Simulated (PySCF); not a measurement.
Gas-phase reaction: 2 BH2F + 2 F = 2 BHF2 + H2

Computed with PySCF (xtb for GFN2) and rigid-rotor harmonic-oscillator thermochemistry at 1 bar. † marks an energy on the PBE0/def2-TZVP geometry and frequencies; other levels use their own. MP2 freezes the core. 6-31G* has spherical d functions here. Open shells (unrestricted): F (multiplicity 2); the rest are closed-shell singlets. GFN2 has no spin-polarisation term. Spin-orbit splitting is ignored; it lowers the true energy and changes the entropy of F. B3LYP is the form with VWN-RPA correlation. BH2F: computed as isolated molecules; such fragments, hydroxides, amides, oligomers or adducts are transient or little studied in the gas. MP2 isn't extrapolated to the basis-set limit.

| level | ΔH°(298 K), kJ |
|---|---|
| B3LYP/6-31G* | -1000 |
| B3LYP/def2-TZVP† | (withheld) |
| BLYP/def2-TZVP† | -1010 |
| GFN2-xTB | (withheld) |
| HF/6-31G* | -729 |
| MP2/def2-TZVPP† | -1047 |
| PBE/def2-SVP | (withheld) |
| PBE0/def2-QZVP† | -988 |
| PBE0/def2-SVP† | -1001 |
| r2SCAN/def2-TZVP† | (withheld) |
| ωB97M-V/def2-TZVP† | -1004 |

**Question.** Some entries are withheld; supply them.

**Answer.** 
- B3LYP/def2-TZVP†, ΔH°(298 K), kJ: -990
- GFN2-xTB, ΔH°(298 K), kJ: -803
- PBE/def2-SVP, ΔH°(298 K), kJ: -1059
- r2SCAN/def2-TZVP†, ΔH°(298 K), kJ: -1011
